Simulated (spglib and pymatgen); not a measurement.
Space group R-3m, hexagonal axes (No. 166); a = 4.566 Å, b = 4.566 Å, c = 56.001 Å, α = 90.00°, β = 90.00°, γ = 120.00°

```json
[
 {"atom": "K", "site": "6c", "symmetry": "3m", "x": "0.0000", "y": "0.0000", "z": "0.1001"},
 {"atom": "K", "site": "3b", "symmetry": "-3m", "x": "0.0000", "y": "0.0000", "z": "0.5000"},
 {"atom": "K", "site": "6c", "symmetry": "3m", "x": "0.0000", "y": "0.0000", "z": "0.2982"},
 {"atom": "Br", "site": "3a", "symmetry": "-3m", "x": "0.0000", "y": "0.0000", "z": "0.0000"},
 {"atom": "Cl", "site": "6c", "symmetry": "3m", "x": "0.0000", "y": "0.0000", "z": "0.4005"},
 {"atom": "Cl", "site": "6c", "symmetry": "3m", "x": "0.0000", "y": "0.0000", "z": "0.2000"}
]
```

Question: List all atoms of the conventional cell.

Answer: 30 atoms, in fractional coordinates:

```json
[
 {"atom": "K", "x": "0.0000", "y": "0.0000", "z": "0.1001"},
 {"atom": "K", "x": "0.0000", "y": "0.0000", "z": "0.8999"},
 {"atom": "K", "x": "0.3333", "y": "0.6667", "z": "0.5666"},
 {"atom": "K", "x": "0.3333", "y": "0.6667", "z": "0.7668"},
 {"atom": "K", "x": "0.6667", "y": "0.3333", "z": "0.2332"},
 {"atom": "K", "x": "0.6667", "y": "0.3333", "z": "0.4334"},
 {"atom": "K", "x": "0.0000", "y": "0.0000", "z": "0.5000"},
 {"atom": "K", "x": "0.3333", "y": "0.6667", "z": "0.1667"},
 {"atom": "K", "x": "0.6667", "y": "0.3333", "z": "0.8333"},
 {"atom": "K", "x": "0.0000", "y": "0.0000", "z": "0.2982"},
 {"atom": "K", "x": "0.0000", "y": "0.0000", "z": "0.7018"},
 {"atom": "K", "x": "0.3333", "y": "0.6667", "z": "0.3685"},
 {"atom": "K", "x": "0.3333", "y": "0.6667", "z": "0.9649"},
 {"atom": "K", "x": "0.6667", "y": "0.3333", "z": "0.0351"},
 {"atom": "K", "x": "0.6667", "y": "0.3333", "z": "0.6315"},
 {"atom": "Br", "x": "0.0000", "y": "0.0000", "z": "0.0000"},
 {"atom": "Br", "x": "0.3333", "y": "0.6667", "z": "0.6667"},
 {"atom": "Br", "x": "0.6667", "y": "0.3333", "z": "0.3333"},
 {"atom": "Cl", "x": "0.0000", "y": "0.0000", "z": "0.4005"},
 {"atom": "Cl", "x": "0.0000", "y": "0.0000", "z": "0.5995"},
 {"atom": "Cl", "x": "0.3333", "y": "0.6667", "z": "0.0672"},
 {"atom": "Cl", "x": "0.3333", "y": "0.6667", "z": "0.2662"},
 {"atom": "Cl", "x": "0.6667", "y": "0.3333", "z": "0.7338"},
 {"atom": "Cl", "x": "0.6667", "y": "0.3333", "z": "0.9328"},
 {"atom": "Cl", "x": "0.0000", "y": "0.0000", "z": "0.2000"},
 {"atom": "Cl", "x": "0.0000", "y": "0.0000", "z": "0.8000"},
 {"atom": "Cl", "x": "0.3333", "y": "0.6667", "z": "0.4667"},
 {"atom": "Cl", "x": "0.3333", "y": "0.6667", "z": "0.8667"},
 {"atom": "Cl", "x": "0.6667", "y": "0.3333", "z": "0.1333"},
 {"atom": "Cl", "x": "0.6667", "y": "0.3333", "z": "0.5333"}
]
```

Coordinates from mp-1223752 of the Materials Project (computed, not measured). Analysis: spglib and pymatgen, 0.01 Å.
